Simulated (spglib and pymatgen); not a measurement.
Space group R-3c, hexagonal axes (No. 167); a = b = 12.126 Å, c = 11.129 Å, α = β = 90.00°, γ = 120.00°

| atom | site | symmetry | x | y | z |
|---|---|---|---|---|---|
| Zr | 18e | .2 | 0.5698 | 0.5698 | 0.2500 |
| In | 6a | 32 | 0.0000 | 0.0000 | 0.2500 |
| F | 18e | .2 | 0.2878 | 0.2878 | 0.2500 |
| F | 36f | 1 | 0.0762 | 0.1592 | 0.1385 |
| F | 36f | 1 | 0.2828 | 0.1917 | 0.0433 |

**Question.** Decompose the zone-centre vibrations into irreducible representations and say which are IR or Raman active.

**Answer.** Point group -3m, 38 atoms in the primitive cell, 114 modes. Γ = 8A1g + 11A2g + 19Eg + 8A1u + 11A2u + 19Eu. Acoustic: A2u + Eu. IR active: 10A2u + 18Eu. Raman active: 8A1g + 19Eg. Silent: 11A2g + 8A1u. (Labels as in phonopy's character tables, standard setting.)

**Question.** Which tensor components does the point group allow?

**Answer.** 
| Quantity | Value |
|---|---|
| Point group | -3m |
| Centre of inversion | yes |
| Chiral (Sohncke) group | no |
| Spontaneous polarisation | forbidden |
| Dielectric tensor | 2 independent; non-zero ε11, ε22, ε33 |
| Piezoelectric tensor | all zero |
| Elastic tensor | 6 independent; non-zero C11, C12, C13, C14, C22, C23, C24, C33, C44, C55, C56, C66 |

(Cartesian frame: a along x, b in the xy plane; Voigt indices.)

Structure: Materials Project mp-34291, relaxed with DFT. By spglib and pymatgen, symprec 0.01 Å.
